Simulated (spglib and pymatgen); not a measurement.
Simulated powder pattern, Cu Kα1, λ = 1.54056 Å (kinematic, ideal powder, no thermal factors, no anomalous dispersion; the 14 strongest lines at most, above 1 %, up to 2θ = 90°):

```tsv
2θ (°)	I/Imax (%)
14.48	60
23.75	100
27.93	45
29.20	36
33.84	93
36.98	24
41.76	47
44.43	15
48.61	63
50.99	15
54.80	22
60.54	21
65.98	25
81.20	27
```

Problem. To which candidate does the pattern belong?
A. Rb2LiSmCl6, Fm-3m (No. 225), a = b = c = 10.5867 Å, α = β = γ = 90.00°
B. Rb2LiCeCl6, Fm-3m (No. 225), a = b = c = 10.6763 Å, α = β = γ = 90.00°
C. Rb2LiDyCl6, Fm-3m (No. 225), a = b = c = 10.4707 Å, α = β = γ = 90.00°
D. Rb2LiYCl6, Fm-3m (No. 225), a = b = c = 10.4803 Å, α = β = γ = 90.00°

Solution. A, Rb2LiSmCl6, Fm-3m (No. 225), a = b = c = 10.5867 Å, α = β = γ = 90.00°

Other candidates: Rb2LiCeCl6, DFT-relaxed, Materials Project mp-1110683; Rb2LiYCl6, DFT-relaxed, Materials Project mp-1110679; Rb2LiDyCl6, DFT-relaxed, Materials Project mp-1113980.

Structure: Materials Project mp-1113973, relaxed with DFT. (spglib and pymatgen; tolerance 0.01 Å.)
